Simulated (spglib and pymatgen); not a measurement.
Simulated powder pattern, Fe Kα, λ = 1.93735 Å (kinematic, ideal powder, no thermal factors, no anomalous dispersion; the 14 strongest lines at most, above 1 %, up to 2θ = 90°):

| 2θ (°) | I/Imax (%) |
|---|---|
| 29.27 | 57 |
| 34.47 | 43 |
| 36.05 | 90 |
| 41.87 | 41 |
| 45.83 | 32 |
| 51.90 | 18 |
| 55.31 | 51 |
| 60.70 | 100 |
| 71.71 | 6.4 |
| 72.67 | 27 |
| 76.47 | 7.4 |
| 79.27 | 10 |
| 83.90 | 16 |
| 86.65 | 13 |

Question: Pick the candidate that matches the pattern.
A) Al2CdSe4, Fd-3m, origin choice 1 (No. 227), a = b = c = 10.8444 Å, α = β = γ = 90.00°
B) Cd(InSe2)2, I-4 (No. 82), a = b = 5.9414 Å, c = 11.6797 Å, α = β = γ = 90.00°
C) Al2HgSe4, Fd-3m, origin choice 1 (No. 227), a = b = c = 10.8535 Å, α = β = γ = 90.00°
D) Cd(InSe2)2, Fd-3m, origin choice 1 (No. 227), a = b = c = 11.5765 Å, α = β = γ = 90.00°

Answer: A, Al2CdSe4, Fd-3m, origin choice 1 (No. 227), a = b = c = 10.8444 Å, α = β = γ = 90.00°

Other candidates: Cd(InSe2)2, DFT-relaxed, Materials Project mp-22304; Cd(InSe2)2, DFT-relaxed, Materials Project mp-22587; Al2HgSe4, DFT-relaxed, Materials Project mp-1103510.

Structure: Materials Project mp-3807, relaxed with DFT. Worked out with spglib and pymatgen to 0.01 Å.
